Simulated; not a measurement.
Spin states of [silole]+, started from a rough parent molecule geometry. Each multiplicity (2, 4) was relaxed separately from this start (or a copy with other small noise):

```xyz
11

C     -1.0154     0.7993    -0.3603
C      0.1697     1.2646    -0.2683
Si     1.4143    -0.1159     0.2488
C     -0.0701    -1.3182     0.2855
C     -1.1693    -0.6274    -0.0412
H     -1.8937     1.3859    -0.6552
H      0.4063     2.3743    -0.4478
H      2.0033     0.1405     1.5612
H      2.4047    -0.4385    -0.7207
H     -0.0674    -2.3464     0.5254
H     -2.1823    -1.1183    -0.1275
```

Charge 1. Energies are electronic, without zero-point terms. Only these multiplicities were tried. The multiplicity alone is fixed; the spatial state is the one that the search reached.

Q: What spin state does PBE0/def2-TZVP (unrestricted) prefer here?

A: Doublet < quartet. The doublet lies lowest; the quartet follows 77.3 kcal/mol above it.

| state | ΔE (kcal/mol) | <S²> | point group | bonding | Hessian |
|---|---|---|---|---|---|
| doublet | 0.0 | 0.77 | C2v | same bonds | minimum |
| quartet | 77.3 | 3.76 | Cs | same bonds | minimum |

- doublet: Distances (Å): C1–C2 1.390, C1–C5 1.416, C1–H6 1.086, C2–Si3 1.889, C2–H7 1.085, Si3–C4 1.889, Si3–H8 1.477, Si3–H9 1.477 (the first ones only); angles (°): C2–C1–C5 116.1, C2–C1–H6 122.9, C5–C1–H6 121.0, C1–C2–Si3 109.7, C1–C2–H7 120.6, Si3–C2–H7 129.8, C2–Si3–C4 88.6, C2–Si3–H8 112.6 (the first ones only).
- quartet: Bonds (Å): C1–C2 1.430, C1–C5 1.430, C1–H6 1.091, C2–Si3 1.895, C2–H7 1.085, Si3–C4 1.895, Si3–H8 1.478, Si3–H9 1.495 (the first ones only); angles (°): C2–C1–C5 115.7, C2–C1–H6 121.4, C5–C1–H6 119.3, C1–C2–Si3 104.4, C1–C2–H7 125.4, Si3–C2–H7 128.6, C2–Si3–C4 89.6, C2–Si3–H8 117.6 (the first ones only).
